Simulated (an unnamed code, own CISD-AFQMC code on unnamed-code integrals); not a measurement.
H4Si2, SMILES `[SiH2]=[SiH2]` (charge 0, multiplicity 1).

Cartesian coordinates (Å):
```xyz
6

Si    -1.0674     0.0027     0.1645
Si     1.0674    -0.0027    -0.1645
H     -1.8459    -1.2190    -0.1329
H     -1.8344     1.2395    -0.0981
H      1.8344    -1.2395     0.0981
H      1.8459     1.2190     0.1329
```
Charge 0, multiplicity 1.

Frozen-core energies in cc-pVDZ from the unnamed code at a geometry from B3LYP-D3(BJ)/def2-TZVP; the HF reference has <S^2> = 0.00 (restricted, and unstable towards unrestricted orbitals) and the T1 diagnostic is 0.017.

```
level  energy (Ha)
-----  -----------
HF      -580.11253
MP2     -580.31380
CCSD    -580.35754
```

Task: Estimate the energies of CCSD(T), CCSDT, CCSDT(Q), phaseless AFQMC, CISD trial (own CISD-AFQMC code on the unnamed code integrals; ±0.39 mHa) and CCSDTQ, and give each level's difference from CCSDTQ.

Result: 
```json
[
 {"level": "MP2", "energy (Ha)": "-580.31380", "difference from CCSDTQ (mHa)": "55.21"},
 {"level": "CCSD", "energy (Ha)": "-580.35754", "difference from CCSDTQ (mHa)": "11.48"},
 {"level": "CCSD(T)", "energy (Ha)": "-580.36687", "difference from CCSDTQ (mHa)": "2.15"},
 {"level": "CCSDT", "energy (Ha)": "-580.36838", "difference from CCSDTQ (mHa)": "0.64"},
 {"level": "CCSDT(Q)", "energy (Ha)": "-580.36900", "difference from CCSDTQ (mHa)": "0.02"},
 {"level": "phaseless AFQMC, CISD trial (own CISD-AFQMC code on the unnamed code integrals; ±0.39 mHa)", "energy (Ha)": "-580.36876", "difference from CCSDTQ (mHa)": "0.25"},
 {"level": "CCSDTQ", "energy (Ha)": "-580.36902", "difference from CCSDTQ (mHa)": "0.00"}
]
```
